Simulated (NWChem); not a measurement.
```tsv
	SMILES	formula	geometry optimised at
A	ClBr	BrCl	PBE0/def2-SVP
B	[F][Cd][I]	CdIF	PBE0/def2-SVP
C	[Mg]([I])[SiH3]	MgSiH3I	PBE0/def2-SVP
D	C=CCB(F)F	C3H5BF2	PBE0/def2-SVP
```

Task: Rank by lowest singlet excitation energy, lowest first, as NWChem gives it at PBE/def2-SVP, TDA; def2 core potentials past Kr. Flexible species stand in one conformer each, which need not be the lowest.

Result: A (2.97 eV), B (3.85 eV), C (4.49 eV), D (5.77 eV)
